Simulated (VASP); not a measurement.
# Initial- and final-state core-level shifts of Cr2Ru3, part 4 of 5

Aim: how the core levels of Cr2Ru3 differ from atom to atom, with and without the screening of the hole.

VASP 6.6.1, plane waves and PAW; the level of theory is named at each step.

So far. Step 2 (Relaxation): The forces on the free atoms are under 0.05 eV/Å.

### 4. Core hole, atom Cr4, shell 2p

This step: final-state core hole with the electron kept at the Fermi level, PBEsol, zero-moment start; plane waves and PAW (Cr_pv, Cr_pv, Ru_pv) (VASP 6.6.1).

A core electron of Cr4 (2p) is moved to the Fermi level; this atom comes first in POSCAR as a species of its own.

File INCAR:

```
SYSTEM = Cr2Ru3
PREC = Normal
ENCUT = 330
EDIFF = 1E-05
NELM = 120
ISMEAR = 0
SIGMA = 0.1
LREAL = Auto
ALGO = Fast
GGA = PS
NBANDS = 173
ISPIN = 2
MAGMOM = 0 0 0 0 0 0 0 0 0 0 0 0 0 0 0 0 0 0 0 0
LASPH = .TRUE.
LMAXMIX = 4
LWAVE = .FALSE.
LCHARG = .FALSE.
KPAR = 2
NCORE = 4
ICORELEVEL = 2
CLNT = 1
CLN = 2
CLL = 1
CLZ = 1
ISIF = 0
```

File POSCAR:

```
Cr2Ru3
1.0
    5.4400000000      0.0000000000      0.0000000000
    2.7200000000      4.7111781966      0.0000000000
    0.0000000000      0.0000000000     22.5600000000
Cr Cr Ru
1 7 12
Direct
    0.5000000000      0.5000000000      0.6806148244
    0.0000000000      0.0000000000      0.6806148244
    0.5000000000      0.0000000000      0.6806148244
    0.0000000000      0.5000000000      0.6806148244
    0.0000000000      0.0000000000      0.3193851756
    0.5000000000      0.0000000000      0.3193851756
    0.0000000000      0.5000000000      0.3193851756
    0.5000000000      0.5000000000      0.3193851756
    0.8333333330      0.3333333330      0.5955869356
    0.3333333330      0.3333333330      0.5955869356
    0.8333333330      0.8333333330      0.5955869356
    0.3333333330      0.8333333330      0.5955869356
    0.0000000000      0.0000000000      0.5000000000
    0.5000000000      0.0000000000      0.5000000000
    0.0000000000      0.5000000000      0.5000000000
    0.5000000000      0.5000000000      0.5000000000
    0.8333333330      0.3333333330      0.4044130644
    0.3333333330      0.3333333330      0.4044130644
    0.8333333330      0.8333333330      0.4044130644
    0.3333333330      0.8333333330      0.4044130644
```

File KPOINTS:

```
Automatic mesh
0
Gamma
4 4 1
0 0 0
```

PAW data sets: Cr_pv, Cr_pv and Ru_pv (PBE family, release 64).

Command:

```sh
$ mpirun -np 8 vasp_std
```

Output:

```text
[banner, memory and clock lines left out]
running    8 mpi-ranks, on    1 nodes
 distrk:  each k-point on    4 cores,    2 groups
 distr:  one band on    4 cores,    1 groups

 POSCAR found type information on POSCAR CrCrRu
 POSCAR found :  3 types and      20 ions
 [... a notice as in an earlier step ...]

 LDA part: xc-table for (Slater+PW92), standard interpolation
 POSCAR, INCAR and KPOINTS ok, starting setup
 FFT: planning ... GRIDC
 FFT: planning ... GRID_SOFT
 FFT: planning ... GRID
 WAVECAR not read
 entering main loop
       N       E                     dE             d eps       ncg     rms          rms(c)
DAV:   1     0.227134453872E+04    0.22713E+04   -0.13611E+05  3328   0.114E+03
DAV:   2    -0.406189046193E+03   -0.26775E+04   -0.25468E+04  2917   0.418E+02
DAV:   3    -0.523568035748E+03   -0.11738E+03   -0.10976E+03  3345   0.951E+01
DAV:   4    -0.527792261570E+03   -0.42242E+01   -0.41333E+01  3400   0.151E+01
DAV:   5    -0.528025117418E+03   -0.23286E+00   -0.23267E+00  3822   0.294E+00    0.101E+02
RMM:   6    -0.880234204829E+03   -0.35221E+03   -0.68366E+02  3802   0.675E+01    0.142E+02
RMM:   7    -0.713735639136E+03    0.16650E+03   -0.26618E+02  3102   0.433E+01    0.113E+02
RMM:   8    -0.601544527860E+03    0.11219E+03   -0.61535E+01  3110   0.206E+01    0.784E+01
RMM:   9    -0.537028686526E+03    0.64516E+02   -0.14319E+02  3433   0.280E+01    0.826E+01
RMM:  10    -0.516488047416E+03    0.20541E+02   -0.32288E+01  2893   0.138E+01    0.610E+01
RMM:  11    -0.481159471440E+03    0.35329E+02   -0.17195E+01  2831   0.104E+01    0.419E+01
RMM:  12    -0.476222679612E+03    0.49368E+01   -0.31156E+00  2988   0.286E+00    0.386E+01
RMM:  13    -0.475171341987E+03    0.10513E+01   -0.64119E-01  3213   0.183E+00    0.364E+01
RMM:  14    -0.475028277494E+03    0.14306E+00   -0.18435E-01  3668   0.570E-01    0.360E+01
RMM:  15    -0.474929611928E+03    0.98666E-01   -0.34414E-02  3749   0.325E-01    0.357E+01
RMM:  16    -0.474668374499E+03    0.26124E+00   -0.33842E-02  3589   0.422E-01    0.351E+01
RMM:  17    -0.471564632075E+03    0.31037E+01   -0.80677E-01  4720   0.227E+00    0.263E+01
RMM:  18    -0.469276427013E+03    0.22882E+01   -0.18012E+00  5105   0.365E+00    0.143E+01
RMM:  19    -0.469395498683E+03   -0.11907E+00   -0.38400E-01  4592   0.151E+00    0.129E+01
RMM:  20    -0.468512061966E+03    0.88344E+00   -0.13257E+00  4979   0.310E+00    0.325E+00
RMM:  21    -0.468701086982E+03   -0.18903E+00   -0.41152E-01  4580   0.145E+00    0.685E+00
RMM:  22    -0.468827346783E+03   -0.12626E+00   -0.53752E-02  4022   0.452E-01    0.837E+00
RMM:  23    -0.468484806159E+03    0.34254E+00   -0.15747E-01  4276   0.111E+00    0.402E+00
RMM:  24    -0.468485751933E+03   -0.94577E-03   -0.27012E-02  3646   0.421E-01    0.357E+00
RMM:  25    -0.468424201697E+03    0.61550E-01   -0.42721E-02  3873   0.552E-01    0.146E+00
RMM:  26    -0.468418702308E+03    0.54994E-02   -0.53700E-03  3491   0.166E-01    0.108E+00
RMM:  27    -0.468421733648E+03   -0.30313E-02   -0.17876E-03  3062   0.122E-01    0.128E+00
RMM:  28    -0.468422168896E+03   -0.43525E-03   -0.53907E-04  3537   0.433E-02    0.135E+00
RMM:  29    -0.468418910473E+03    0.32584E-02   -0.20065E-03  4035   0.105E-01    0.110E+00
RMM:  30    -0.468414061061E+03    0.48494E-02   -0.24114E-02  4972   0.426E-01    0.618E-01
[...]
RMM:  36    -0.468413006376E+03   -0.23075E-03   -0.80051E-05  2868   0.204E-02    0.486E-02
RMM:  37    -0.468413048214E+03   -0.41838E-04   -0.95401E-06  1752   0.692E-03    0.435E-02
RMM:  38    -0.468412951556E+03    0.96658E-04   -0.19558E-05  1990   0.883E-03    0.612E-02
RMM:  39    -0.468412877381E+03    0.74175E-04   -0.24857E-05  2163   0.853E-03    0.699E-02
RMM:  40    -0.468412857888E+03    0.19493E-04   -0.66960E-05  2715   0.129E-02    0.576E-02
RMM:  41    -0.468413118095E+03   -0.26021E-03   -0.27503E-05  2213   0.967E-03    0.544E-02
RMM:  42    -0.468413354835E+03   -0.23674E-03   -0.44858E-05  2497   0.136E-02    0.235E-02
RMM:  43    -0.468413418497E+03   -0.63662E-04   -0.12997E-05  1908   0.756E-03    0.113E-02
RMM:  44    -0.468413477735E+03   -0.59237E-04   -0.50425E-06  1642   0.409E-03    0.111E-02
RMM:  45    -0.468413504701E+03   -0.26967E-04   -0.24586E-06   961   0.212E-03    0.106E-02
RMM:  46    -0.468413515263E+03   -0.10561E-04   -0.24561E-06  1359   0.319E-03    0.629E-03
RMM:  47    -0.468413519205E+03   -0.39418E-05   -0.83026E-07   891   0.182E-03
   1 F= -.46841352E+03 E0= -.46834803E+03  d E =-.130969E+00  mag=    -0.0132
```

Elapsed: 2.2 min, on 8 MPI ranks of AMD EPYC 7R43, shared host; peak memory 1.5 GiB; 17 min of CPU time.

OUTCAR, selected parts (step 4):

```text
 Subroutine GETGRP returns: Found  6 space group operations
 (whereof  2 operations were pure point group operations)

The static configuration has the point symmetry C_1h.
 The point group associated with its full space group is C_3v.

 Found      4 irreducible k-points:

   NELECT =     265.0000    total number of electrons

 the core state eigenenergies are
   1-  1s  -5956.6330  2s   -702.1446  2p   -601.7295  3s    -71.2116
   2-  1s  -5875.9524  2s   -663.0710  2p   -556.5742  3s    -68.7170
   3-  1s  -5875.9524  2s   -663.0710  2p   -556.5742  3s    -68.7170
   4-  1s  -5875.9524  2s   -663.0710  2p   -556.5742  3s    -68.7170
   5-  1s  -5875.8733  2s   -662.9954  2p   -556.4983  3s    -68.6433
   6-  1s  -5875.8733  2s   -662.9954  2p   -556.4983  3s    -68.6433
   7-  1s  -5875.8733  2s   -662.9954  2p   -556.4983  3s    -68.6433
   8-  1s  -5875.8715  2s   -662.9935  2p   -556.4963  3s    -68.6417
   9-  1s -21927.6254  2s  -3147.9942  2p  -2818.5292  3s   -549.6130  3p   -441.3852
       3d   -267.3853  4s    -70.1519
  10-  1s -21927.6254  2s  -3147.9942  2p  -2818.5292  3s   -549.6130  3p   -441.3852
       3d   -267.3853  4s    -70.1519
  11-  1s -21927.6099  2s  -3147.9830  2p  -2818.5175  3s   -549.6054  3p   -441.3777
       3d   -267.3776  4s    -70.1534
  12-  1s -21927.6254  2s  -3147.9942  2p  -2818.5292  3s   -549.6130  3p   -441.3852
       3d   -267.3853  4s    -70.1519
  13-  1s -21927.5490  2s  -3147.8984  2p  -2818.4350  3s   -549.5173  3p   -441.2895
       3d   -267.2886  4s    -70.0497
  14-  1s -21927.5490  2s  -3147.8984  2p  -2818.4350  3s   -549.5173  3p   -441.2895
       3d   -267.2886  4s    -70.0497
  15-  1s -21927.5490  2s  -3147.8984  2p  -2818.4350  3s   -549.5173  3p   -441.2895
       3d   -267.2886  4s    -70.0497
  16-  1s -21927.5239  2s  -3147.8722  2p  -2818.4088  3s   -549.4933  3p   -441.2655
       3d   -267.2642  4s    -70.0304
  17-  1s -21927.5514  2s  -3147.9221  2p  -2818.4567  3s   -549.5482  3p   -441.3204
       3d   -267.3199  4s    -70.1043
  18-  1s -21927.5514  2s  -3147.9221  2p  -2818.4567  3s   -549.5482  3p   -441.3204
       3d   -267.3199  4s    -70.1043
  19-  1s -21927.5472  2s  -3147.9181  2p  -2818.4527  3s   -549.5446  3p   -441.3168
       3d   -267.3162  4s    -70.1015
  20-  1s -21927.5514  2s  -3147.9221  2p  -2818.4567  3s   -549.5482  3p   -441.3204
       3d   -267.3199  4s    -70.1043

 E-fermi :   2.7392

 spin component 1
 k-point     1 :       0.0000    0.0000    0.0000
  band No.  band energies     occupation
    ...
    125       2.6675      0.84468
    126       2.6676      0.84451
    127       2.6757      0.81563
    128       2.7204      0.60513
    129       2.7204      0.60503
    130       3.3095      0.00000
    131       3.3102      0.00000
    132       3.3103      0.00000
    133       3.5931      0.00000
    134       3.7083      0.00000
    ...

 k-point     2 :       0.2500   -0.0000    0.0000
  band No.  band energies     occupation
    ...
    125       2.4272      0.99999
    126       2.4365      0.99999
    127       2.4577      0.99997
    128       2.5528      0.99581
    129       2.6648      0.85358
    130       2.7573      0.39895
    131       2.7958      0.21166
    132       2.8415      0.07409
    133       2.8435      0.07015
    134       2.8513      0.05649
    ...

 k-point     3 :       0.5000   -0.0000    0.0000
  band No.  band energies     occupation
    ...
    132       2.3499      1.00000
    133       2.3976      1.00000
    134       2.4176      1.00000
    135       2.5786      0.98844
    136       2.5959      0.97864
    137       2.8750      0.02741
    138       2.9388      0.00239
    139       3.2003      0.00000
    140       3.2959      0.00000
    141       3.3086      0.00000
    ...

 k-point     4 :       0.5000    0.2500    0.0000
  band No.  band energies     occupation
    ...
    131       2.4122      1.00000
    132       2.4266      1.00000
    133       2.4754      0.99990
    134       2.6337      0.93222
    135       2.7725      0.31892
    136       2.8412      0.07472
    137       2.8703      0.03186
    138       2.9625      0.00080
    139       3.2796      0.00000
    140       3.3900      0.00000
    ...

 POSITION                                       TOTAL-FORCE (eV/Angst)
 -----------------------------------------------------------------------------------
      4.08000      2.35559     15.35467         0.000000      0.000000      0.083625
      0.00000      0.00000     15.35467         0.066997      0.038681     -0.340975
      2.72000      0.00000     15.35467        -0.066997      0.038681     -0.340975
      1.36000      2.35559     15.35467         0.000000     -0.077362     -0.340975
      0.00000      0.00000      7.20533         0.004576      0.002642      0.007956
      2.72000      0.00000      7.20533        -0.004576      0.002642      0.007956
      1.36000      2.35559      7.20533         0.000000     -0.005284      0.007956
      4.08000      2.35559      7.20533         0.000000      0.000000      0.014452
      5.44000      1.57039     13.43644        -0.007595      0.004385      0.201861
      2.72000      1.57039     13.43644         0.007595      0.004385      0.201861
      6.80000      3.92598     13.43644         0.000000      0.000000     -0.024791
      4.08000      3.92598     13.43644         0.000000     -0.008770      0.201861
      0.00000      0.00000     11.28000         0.032870      0.018977      0.129738
      2.72000      0.00000     11.28000        -0.032870      0.018977      0.129738
      1.36000      2.35559     11.28000         0.000000     -0.037955      0.129738
      4.08000      2.35559     11.28000         0.000000      0.000000     -0.040943
      5.44000      1.57039      9.12356        -0.025435      0.014685     -0.002086
      2.72000      1.57039      9.12356         0.025435      0.014685     -0.002086
      6.80000      3.92598      9.12356         0.000000      0.000000     -0.021824
      4.08000      3.92598      9.12356         0.000000     -0.029370     -0.002086
 -----------------------------------------------------------------------------------
    total drift:                                0.000035      0.000020     -0.000523

  FREE ENERGIE OF THE ION-ELECTRON SYSTEM (eV)
  ---------------------------------------------------
  free  energy   TOTEN  =      -468.4135192047 eV

  energy  without entropy=     -468.2825506384  energy(sigma->0) =     -468.34803492

[... 6 parts as in an earlier step ...]

[... 5 further parts left out ...]
```

This step gave:

```
free energy (TOTEN)                               : -468.4135 eV
energy at zero smearing                           : -468.3480 eV
Fermi energy                                      : 2.739 eV
moment of the cell, from the last line of the log : -0.0132 μB
```

This is the reference for holes on Cr.

### 5. Core hole, atom Cr3, shell 2p

The same hole on the next atom.

INCAR is that of step 4.

POSCAR: that of step 4 with these lines changed.

```diff
@@ -8,6 +8,6 @@
 Direct
-    0.5000000000      0.5000000000      0.6806148244
+    0.0000000000      0.5000000000      0.6806148244
     0.0000000000      0.0000000000      0.6806148244
     0.5000000000      0.0000000000      0.6806148244
-    0.0000000000      0.5000000000      0.6806148244
+    0.5000000000      0.5000000000      0.6806148244
     0.0000000000      0.0000000000      0.3193851756
```

KPOINTS is that of step 4.

Command:

```sh
$ mpirun -np 8 vasp_std
```

Output:

```text
[... set-up lines as in an earlier step ...]
 entering main loop
       N       E                     dE             d eps       ncg     rms          rms(c)
DAV:   1     0.226382218894E+04    0.22638E+04   -0.13622E+05  3368   0.114E+03
DAV:   2    -0.404818677613E+03   -0.26686E+04   -0.25380E+04  2917   0.417E+02
DAV:   3    -0.523539241746E+03   -0.11872E+03   -0.11120E+03  3436   0.951E+01
DAV:   4    -0.527806992646E+03   -0.42678E+01   -0.41674E+01  3384   0.148E+01
[...]
RMM:  44    -0.468413469798E+03   -0.74538E-04   -0.51667E-06  1647   0.465E-03    0.122E-02
RMM:  45    -0.468413514200E+03   -0.44402E-04   -0.42993E-06  1335   0.278E-03    0.754E-03
RMM:  46    -0.468413523152E+03   -0.89518E-05   -0.23634E-06  1329   0.271E-03
   1 F= -.46841352E+03 E0= -.46834804E+03  d E =-.130963E+00  mag=     0.0190
```

The job ended after 2.2 min (8 MPI ranks; peak memory 1.5 GiB; 17 min of CPU time).

OUTCAR, selected parts (step 5):

```text
 POSITION                                       TOTAL-FORCE (eV/Angst)
 -----------------------------------------------------------------------------------
      1.36000      2.35559     15.35467        -0.000000     -0.000000      0.084231
      0.00000      0.00000     15.35467        -0.066997      0.038681     -0.340881
      2.72000      0.00000     15.35467         0.066997      0.038681     -0.340881
      4.08000      2.35559     15.35467         0.000000     -0.077361     -0.340881
      0.00000      0.00000      7.20533        -0.004581      0.002645      0.008030
      2.72000      0.00000      7.20533         0.004581      0.002645      0.008030
      1.36000      2.35559      7.20533        -0.000000     -0.000000      0.014501
      4.08000      2.35559      7.20533        -0.000000     -0.005289      0.008030
      5.44000      1.57039     13.43644         0.007639      0.004410      0.201557
      2.72000      1.57039     13.43644        -0.007639      0.004410      0.201557
      6.80000      3.92598     13.43644        -0.000000     -0.008821      0.201557
      4.08000      3.92598     13.43644        -0.000000     -0.000000     -0.025279
      0.00000      0.00000     11.28000        -0.032918      0.019005      0.129655
      2.72000      0.00000     11.28000         0.032918      0.019005      0.129655
[...]
-----------------------------------------------------------------------------------
    total drift:                                0.000034      0.000020     -0.001322

  FREE ENERGIE OF THE ION-ELECTRON SYSTEM (eV)
  ---------------------------------------------------
  free  energy   TOTEN  =      -468.4135231518 eV

  energy  without entropy=     -468.2825603505  energy(sigma->0) =     -468.34804175

[... 2 parts as in an earlier step ...]

[... 1 further part left out ...]
[key lines of the parts left out:]
E-fermi :   2.7394
```

Against the hole on Cr4 the energy differs by +0.00 eV.

### 6. Core hole, atom Ru9, shell 3d

This step: final-state core hole with the electron kept at the Fermi level, PBEsol, zero-moment start; plane waves and PAW (Ru_pv, Cr_pv, Ru_pv) (VASP 6.6.1).

System of this step: Cr2Ru3. The cell holds 20 atoms: 12 Ru and 8 Cr. Its edges and angles: a = 5.440 Å, b = 5.440 Å, c = 22.560 Å, α = 90.0°, β = 90.0°, γ = 60.0°. It derives from Ru. Overlayer: added Cr, how one layer, both faces. Vacuum lies along c.

A core electron of Ru9 (3d) is moved to the Fermi level; this atom comes first in POSCAR as a species of its own.

INCAR: that of step 5 with these lines changed.

```diff
@@ -21,4 +21,4 @@
 CLNT = 1
-CLN = 2
-CLL = 1
+CLN = 3
+CLL = 2
 CLZ = 1
```

POSCAR: that of step 5 with these lines changed.

```diff
@@ -5,8 +5,9 @@
     0.0000000000      0.0000000000     22.5600000000
-Cr Cr Ru
-1 7 12
+Ru Cr Ru
+1 8 11
 Direct
-    0.0000000000      0.5000000000      0.6806148244
+    0.8333333330      0.3333333330      0.5955869356
     0.0000000000      0.0000000000      0.6806148244
     0.5000000000      0.0000000000      0.6806148244
+    0.0000000000      0.5000000000      0.6806148244
     0.5000000000      0.5000000000      0.6806148244
@@ -16,3 +17,2 @@
     0.5000000000      0.5000000000      0.3193851756
-    0.8333333330      0.3333333330      0.5955869356
     0.3333333330      0.3333333330      0.5955869356
```

KPOINTS is that of step 5.

Potentials, in the order of the species: Ru_pv, Cr_pv and Ru_pv (PBE family, release 64).

Command:

```sh
$ mpirun -np 8 vasp_std
```

Output:

```text
[banner, memory and clock lines left out]
running    8 mpi-ranks, on    1 nodes
[...]
[... a notice as in an earlier step ...]

 LDA part: xc-table for (Slater+PW92), standard interpolation
 POSCAR, INCAR and KPOINTS ok, starting setup
[...]
entering main loop
       N       E                     dE             d eps       ncg     rms          rms(c)
DAV:   1     0.227485775978E+04    0.22749E+04   -0.13622E+05  3480   0.113E+03
DAV:   2    -0.361990179702E+03   -0.26368E+04   -0.25065E+04  2920   0.414E+02
DAV:   3    -0.478239245705E+03   -0.11625E+03   -0.10845E+03  3393   0.947E+01
DAV:   4    -0.482404308336E+03   -0.41651E+01   -0.40724E+01  3464   0.150E+01
[...]
RMM:  41    -0.446106144891E+03   -0.88258E-04   -0.93808E-06  1948   0.499E-03    0.806E-03
RMM:  42    -0.446106162016E+03   -0.17125E-04   -0.30035E-06  1596   0.315E-03    0.797E-03
RMM:  43    -0.446106166659E+03   -0.46423E-05   -0.89894E-07   905   0.188E-03
   1 F= -.44610617E+03 E0= -.44603789E+03  d E =-.136550E+00  mag=    -0.0011
```

It took 1.9 min on 8 MPI ranks; peak memory 1.5 GiB; 15 min of CPU time.

[end of part 4 of 5]

[Lines on the potential files, build, host, timing and source positions are cut from VASP's logs without a mark.]

[Logs are printed without paths, hosts, clocks, repeated set-up lines and the standing remarks that a program may print on its own settings, such as how far it seeks lower states.]

[Hosts, paths, dates, database ids (printed as entryN), source tags and the programs' standing remarks are cut or masked in the printed files.]
